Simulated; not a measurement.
**How far to go with zone-centre phonons against the mesh: ZrO₂ (Fm-3m, 3 atoms in the cell)**

```xyz
3
Lattice="0.0000 2.5577 2.5577 2.5577 0.0000 2.5577 2.5577 2.5577 0.0000" Properties=species:S:1:pos:R:3 pbc="T T T"
Zr     0.0000     0.0000     0.0000
O      1.2789     1.2789     1.2789
O      3.8366     3.8366     3.8366
```

Level of theory: PBE, PAW files (plane waves).

Base settings: basis.ecutwfc = 420 eV; kpoints.mp_grid.grid = 8 8 8; hamiltonian.xc = pbe; hamiltonian.pseudopotentials = {kind: paw} (the program's default PAW files); scf.occupations.method = fermi_dirac; scf.occupations.width = 0.01 eV.

In this ladder: scf.occupations.method = fixed; scf.occupations.width = default; phonons.method = dfpt; phonons.dielectric = true; phonons.rigid_motions = translations.

Frequencies are those of the unrelaxed cell, without the LO-TO term of polar crystals.

Core times come from one kind of shared machine, to one figure; runs under 30 s give none.

The starting cell has typed, rounded lattice constants, without a prior relaxation at this level. Its lattice was rescaled by up to half a per cent.

```csv
kpoints.mp_grid.grid,highest zone-centre frequency (cm⁻¹),lowest optical frequency (cm⁻¹),core time / last (rough)
3 3 3,543.4,204.4,–
4 4 4,548.5,216.5,–
5 5 5,548.5,217.3,–
6 6 6,548.6,217.4,–
7 7 7,548.6,217.4,–
9 9 9,548.6,217.4,–
11 11 11,548.6,217.4,0.2
13 13 13,548.6,217.4,0.3
16 16 16,548.6,217.4,0.4
20 20 20,548.6,217.4,1
```

Coarsest kpoints.mp_grid.grid that holds the highest zone-centre frequency within 2 cm⁻¹ of the last step, with all finer ones: 4 4 4; the step before is off by 5.3 cm⁻¹.

Coarsest kpoints.mp_grid.grid that holds the lowest optical frequency within 2 cm⁻¹ of the last step, with all finer ones: 4 4 4; the step before is off by 13 cm⁻¹.

Keys are those of the program.
